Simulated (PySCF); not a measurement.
Gas-phase reaction: InCl3 + 3 NH ⇌ InCl3.NH3 + N2

Computed with PySCF and rigid-rotor harmonic-oscillator thermochemistry at 1 bar. † marks an energy on the PBE0/def2-TZVP geometry and frequencies. MP2 and CCSD(T) freeze the core. Open shells (unrestricted): NH (multiplicity 3); the rest are closed-shell singlets. B3LYP is the form with VWN-RPA correlation. In: scalar-relativistic def2 core potential, no spin-orbit coupling. Adducts (InCl3.NH3) have no counterpoise correction, and HF, PBE, BLYP, B3LYP and PBE0 lack dispersion. InCl3.NH3: computed as isolated molecules; such fragments, hydroxides, amides, oligomers or adducts are transient or little studied in the gas. MP2 isn't extrapolated to the basis-set limit. CCSD(T) isn't extrapolated to the basis-set limit.

```
level               ΔH°(298 K), kJ
------------------  --------------
B3LYP/def2-TZVP†               [?]
CCSD(T)/def2-SVP†            -1188
HF/def2-TZVP†                  [?]
MP2/def2-SVP†                  [?]
MP2/def2-TZVPP†              -1288
PBE0/def2-SVP†                 [?]
LDA/def2-TZVP†               -1430
ωB97X-V/def2-TZVP†           -1233
```

### Question
Fill in the missing entries.

### Answer

- B3LYP/def2-TZVP†, ΔH°(298 K), kJ: -1178
- HF/def2-TZVP†, ΔH°(298 K), kJ: -753
- MP2/def2-SVP†, ΔH°(298 K), kJ: -1265
- PBE0/def2-SVP†, ΔH°(298 K), kJ: -1207
